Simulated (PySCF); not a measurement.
Gas-phase reaction: ZrOCl2 + ZrCl2(OH)2 + 2 Cl = 2 ZrCl3OH + O

Computed with PySCF and rigid-rotor harmonic-oscillator thermochemistry at 1 bar. † marks an energy on the PBE0/def2-TZVP geometry and frequencies. CCSD(T) freezes the core. Open shells (unrestricted): Cl (multiplicity 2, electronic degeneracy 6), O (multiplicity 3, electronic degeneracy 9); the rest are closed-shell singlets. Spin-orbit splitting is ignored; it lowers the true energy and changes the entropy of Cl, O. B3LYP is the form with VWN-RPA correlation. Zr: scalar-relativistic def2 core potential, no spin-orbit coupling. ZrOCl2, ZrCl2(OH)2, ZrCl3OH: computed as isolated molecules; such fragments, hydroxides, amides, oligomers or adducts are transient or little studied in the gas. CCSD(T) isn't extrapolated to the basis-set limit; its ΔH°(298 K) is -264.5 kJ in def2-SVP and -258.9 kJ in def2-TZVPP. The harmonic model lacks anharmonicity and excited electronic states, which grow with temperature; levels with a mode under 35 cm⁻¹ are left out. Soft modes under 120 cm⁻¹ make the harmonic entropy rough for ZrOCl2, ZrCl2(OH)2, ZrCl3OH. Warning, large T1 diagnostic: ZrOCl2 (CCSD(T)/def2-SVP†).

ΔH° and ΔS° at 298 K: B3LYP/def2-TZVP† -246 kJ, -140 J/K; BLYP/def2-TZVP† -214 kJ, -140 J/K; CCSD(T)/def2-SVP† -264 kJ, -140 J/K.

Question: With the heat capacities included, give log10 K (1 bar) at 600, 1000, 1200, 1400, 2000 K from B3LYP/def2-TZVP†, BLYP/def2-TZVP†, CCSD(T)/def2-SVP†.

Answer: 
| T (K) | B3LYP/def2-TZVP† | BLYP/def2-TZVP† | CCSD(T)/def2-SVP† |
|---|---|---|---|
| 600 | 14.1 | 11.4 | 15.7 |
| 1000 | 5.7 | 4.0 | 6.6 |
| 1200 | 3.6 | 2.2 | 4.4 |
| 1400 | 2.1 | 0.9 | 2.8 |
| 2000 | -0.6 | -1.4 | -0.1 |
